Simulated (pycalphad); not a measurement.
Computed with pycalphad from the COST 507 light-alloy database (1999), at 1 atm. No gas phase is included, though pure Mg would boil below 1650 K. These are 1990s assessments: newer ones move some temperatures and phases. The system is extrapolated from its subsystems; higher-order compounds may be missing. Phase fractions are per mole of atoms.

### Question
Give the equilibrium state of Mg-1.401Cr-7.07Cu (wt.%) at 500 K.

### Answer
```
T = 500.00 K, P = 101325 Pa, N = 1 mol of atoms
G = -18552 J/mol, H = 4447 J/mol, S = 46.00 J/(mol K)  (SER reference)
chemical potentials (J/mol): Mg -17789, Cr -13161, Cu -45683
phase             fraction      x(Mg)      x(Cr)      x(Cu)
HCP_A3              0.9076     1.0000   2.28e-05   6.93e-06
CUMG2               0.0855     0.6667       none     0.3333
BCC_A2              0.0069   4.05e-05     1.0000      1e-14
```

### Question
Give the equilibrium state of Mg-1.401Cr-7.07Cu (wt.%) at 1650 K.

### Answer
```
T = 1650.00 K, P = 101325 Pa, N = 1 mol of atoms
G = -104614 J/mol, H = 50515 J/mol, S = 94.02 J/(mol K)  (SER reference)
chemical potentials (J/mol): Mg -102976, Cr -79335, Cu -166172
phase             fraction      x(Mg)      x(Cr)      x(Cu)
LIQUID              0.9949     0.9695     0.0018     0.0286
BCC_A2              0.0051   4.02e-05     1.0000   2.08e-09
```

Database names, with the compositions (at.%) that they take in these runs: CUMG2: Mg 67 Cu 33. BCC_A2 is bcc; HCP_A3 is hcp. An entry "none" or "no" means that the model of the phase leaves that element out.
